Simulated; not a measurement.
Planning a run of the program on TiO2 (Rutile). The input:

```yaml
crystal:
  lattice:
    - [4.5922, 0.0, 0.0]
    - [0.0, 4.5922, 0.0]
    - [0.0, 0.0, 2.9574]
  atoms:
    - { symbol: Ti, position: [0.0, 0.0, 0.0] }
    - { symbol: Ti, position: [0.5, 0.5, 0.5] }
    - { symbol: O, position: [0.30496, 0.30496, 0.0] }
    - { symbol: O, position: [0.19504, 0.80496, 0.5] }
    - { symbol: O, position: [0.69504, 0.69504, 0.0] }
    - { symbol: O, position: [0.80496, 0.19504, 0.5] }
kpoints:
  mp_grid: { grid: [4, 4, 8] }
hamiltonian:
  xc: r2scan
scf:
  occupations: { method: fixed }
gw:
  n_empty_bands: 101
  ecut_chi: 150
  qp_bands: [v1, c1]
  qp_kpoints: []
  bse:
    transition_bands: [v11, c6]
    qp_source: scissors
    spin: both
    broadening: 0.15
    e_max: 9
    de: 0.1
    n_excitons: 12
    scissors: 1.075
```

```sh
dft run input.yaml --threads 2 --pin off --max-ram 92160MiB --backend cuda --events-out ev --progress --plain --runs-dir out --devices 1 --max-vram 13GiB  # rebuilt from the run's record
```

Estimate wall time and host memory on 1 × NVIDIA H100 80GB HBM3 (shared by 6 runs) with 2 threads of AMD EPYC 7R13 (Zen 3), shared host.

It took 40 s; on shared hardware allow 20 s to 80 s. Peak host memory was 1.9 GiB. The sizes that set the cost: 1559 plane waves a state, 30 irreducible k points, 125 bands summed, 265 plane waves in the screening, 8814 rows in the electron-hole matrix and 8 SCF cycles.

The kernel grows as the square of the matrix size, and full diagonalisation as its cube.

[Paths, hosts, dates, memory and timing lines, banners, echoed tables and standing remarks are left out of the program output.]

[Logs are printed without paths, hosts, clocks, repeated set-up lines and the standing remarks that a program may print on its own settings, such as how far it seeks lower states.]

[Runs of the session that timed out or met a known fault of the program may be left out.]

[Cells called generated may have been cut or substituted from an entry of the Crystallography Open Database or the Materials Project.]

[Hosts, paths, dates, database ids (printed as entryN), source tags and the programs' standing remarks are cut or masked in the printed files.]
